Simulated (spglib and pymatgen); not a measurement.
## SrCaDyBiO6: a form to analyse

Here is the system:

```cif
data_BiCaDyO6Sr
_chemical_formula_sum 'Sr1 Ca1 Dy1 Bi1 O6'
_space_group_name_H-M_alt 'P 1'
_space_group_IT_number 1
_cell_length_a 5.94526
_cell_length_b 5.94526
_cell_length_c 5.93158
_cell_angle_alpha 119.446
_cell_angle_beta 119.446
_cell_angle_gamma 60.907
loop_
_space_group_symop_operation_xyz
  'x, y, z'
loop_
_atom_site_label
_atom_site_type_symbol
_atom_site_fract_x
_atom_site_fract_y
_atom_site_fract_z
_atom_site_occupancy
Sr1 Sr 0.74907 0.74907 0.22904 1
Ca1 Ca 0.25014 0.25014 0.78369 1
Dy1 Dy 0.50025 0.50025 0.50106 1
Bi1 Bi 0.00025 0.00025 0.00070 1
O1 O 0.75788 0.75788 0.65219 1
O2 O 0.24012 0.24012 0.36982 1
O3 O 0.67832 0.18918 0.16602 1
O4 O 0.18918 0.67832 0.16602 1
O5 O 0.30447 0.83033 0.81573 1
O6 O 0.83033 0.30447 0.81573 1
```

Task: What is the symmetry of this crystal? Give space group, standard cell and sites.

Result: Monoclinic, point group m, Pearson symbol mS20; the primitive cell holds 10 atoms. Sites, in one of the equivalent choices of origin:

Space group Cm (No. 8); a = 10.250 Å, b = 6.027 Å, c = 5.932 Å, α = γ = 90.00°, β = 124.77°

```json
[
 {"atom": "Sr", "site": "2a", "symmetry": "m", "x": "0.2509", "y": "0.0000", "z": "0.7710"},
 {"atom": "Ca", "site": "2a", "symmetry": "m", "x": "0.2499", "y": "0.5000", "z": "0.2163"},
 {"atom": "Dy", "site": "2a", "symmetry": "m", "x": "0.4998", "y": "0.0000", "z": "0.4989"},
 {"atom": "Bi", "site": "2a", "symmetry": "m", "x": "0.4997", "y": "0.5000", "z": "0.9993"},
 {"atom": "O", "site": "2a", "symmetry": "m", "x": "0.2421", "y": "0.0000", "z": "0.3478"},
 {"atom": "O", "site": "2a", "symmetry": "m", "x": "0.2599", "y": "0.5000", "z": "0.6302"},
 {"atom": "O", "site": "4b", "symmetry": "1", "x": "0.0662", "y": "0.2554", "z": "0.8340"},
 {"atom": "O", "site": "4b", "symmetry": "1", "x": "0.4326", "y": "0.2629", "z": "0.1843"}
]
```

The structure is the DFT-relaxed one (GGA, GGA+U or r2SCAN) of Materials Project entry mp-1520532. (spglib and pymatgen; tolerance 0.01 Å.)
